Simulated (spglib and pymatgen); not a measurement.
```
TiBr3
1.0
    6.50243     0.00000     0.00000
    3.24953     5.78726     0.00000
    3.17022     1.92634     6.42107
Ti Br
2 6
Direct
  0.33779   0.82489   0.99944
  0.66221   0.17511   0.00056
  0.27953   0.42303   0.23166
  0.72047   0.57697   0.76834
  0.56222   0.77899   0.23129
  0.43778   0.22101   0.76871
  0.08018   0.93274   0.76924
  0.91982   0.06726   0.23076
```

Compute the reciprocal basis b1, b2, b3 (a_i·b_j = 2π δ_ij).

rows in 1/Å:
```
 0.9663  -0.5426  -0.3143
 0.0000   1.0857  -0.3257
 0.0000   0.0000   0.9785
```

Zone volume 1.027 Å⁻³.

Reduce the Γ-centred 8×8×8 Monkhorst–Pack mesh by symmetry and time reversal: how many points are left?

260 of 512.

Structure: Materials Project mp-28214, relaxed with DFT. (spglib and pymatgen; tolerance 0.01 Å.)
